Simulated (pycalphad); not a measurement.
# Effect of Zn content in Cu-Zn

All values are pycalphad results on the COST 507 light-alloy database (1999) (1 atm), not direct measurements. No gas phase is included, though pure Zn would boil below 1354 K. The data set is of 1999 and partly superseded. Amounts are mole fractions of atoms. Kinetics are ignored, which matters at the lower temperatures.

```csv
alloy,liquidus (K),first solid,solidus (K),phases at 490 K
Cu-0.95Zn (at.%),1354,fcc,1353,fcc 1.00
Cu-1.91Zn (at.%),1351,fcc,1349,fcc 1.00
Cu-3.82Zn (at.%),[?],fcc,[?],fcc 1.00
Cu-7.64Zn (at.%),1329,fcc,1319,fcc 1.00
Cu-11.46Zn (at.%),1313,fcc,1298,fcc 1.00
Cu-15.28Zn (at.%),1296,fcc,1277,fcc 1.00
```

Problem. Some entries are withheld; supply them.

Solution. 
- Cu-3.82Zn (at.%), liquidus (K): 1344
- Cu-3.82Zn (at.%), solidus (K): 1339
